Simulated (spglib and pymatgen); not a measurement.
Simulated powder pattern, Co Kα, λ = 1.79026 Å (kinematic, ideal powder, no thermal factors, no anomalous dispersion; the 14 strongest lines at most, above 1 %, up to 2θ = 90°):

```tsv
2θ (°)	I/Imax (%)
17.74	29
27.49	39
30.40	100
35.92	22
38.30	38
42.22	71
42.78	16
43.68	28
44.04	22
60.88	15
62.69	23
62.93	16
63.25	22
69.69	18
```

**Question.** To which candidate does the pattern belong?
(A) GaPO4, P3₁21 (No. 152), a = b = 4.8963 Å, c = 11.0897 Å, α = β = 90.00°, γ = 120.00°
(B) NiP8W, P-31c (No. 163), a = b = 6.2259 Å, c = 8.7473 Å, α = β = 90.00°, γ = 120.00°
(C) Ni3(PO4)2, P2₁/c (No. 14), a = 5.8074 Å, b = 4.6833 Å, c = 10.0760 Å, α = γ = 90.00°, β = 91.15°
(D) Y2Ni12P7, P-6 (No. 174), a = b = 9.0189 Å, c = 3.6705 Å, α = β = 90.00°, γ = 120.00°

**Answer.** C, Ni3(PO4)2, P2₁/c (No. 14), a = 5.8074 Å, b = 4.6833 Å, c = 10.0760 Å, α = γ = 90.00°, β = 91.15°

Other candidates: Y2Ni12P7, DFT-relaxed, Materials Project mp-1191078; GaPO4, DFT-relaxed, Materials Project mp-4122; NiP8W, DFT-relaxed, Materials Project mp-1209791.

Structure: Materials Project mp-22697, relaxed with DFT. Worked out with spglib and pymatgen to 0.01 Å.
